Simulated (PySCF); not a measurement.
Gas-phase reaction: 3 SiF(OH)3 = SiF3 + OH + H2O + Si2O(OH)6

Energies from PySCF (xtb for GFN2), thermal terms from the rigid-rotor harmonic-oscillator model, ideal gas at 1 bar. † marks an energy on the PBE0/def2-TZVP geometry and frequencies; other levels use their own. MP2 freezes the core. Open shells (unrestricted): SiF3 (multiplicity 2), OH (multiplicity 2); the rest are closed-shell singlets. GFN2 has no spin-polarisation term. Spin-orbit splitting is ignored; it lowers the true energy and changes the entropy of OH. SiF(OH)3, Si2O(OH)6: computed as isolated molecules; such fragments, hydroxides, amides, oligomers or adducts are transient or little studied in the gas. MP2 isn't extrapolated to the basis-set limit.

```tsv
level	ΔH°(298 K), kJ
GFN2-xTB	730
HF/def2-TZVP†	445
M06-2X/def2-TZVP†	569
MP2/def2-SVP†	(withheld)
ωB97X-V/def2-TZVP†	(withheld)
```

Task: Fill in the missing entries.

Result: 
- MP2/def2-SVP†, ΔH°(298 K), kJ: 552
- ωB97X-V/def2-TZVP†, ΔH°(298 K), kJ: 562
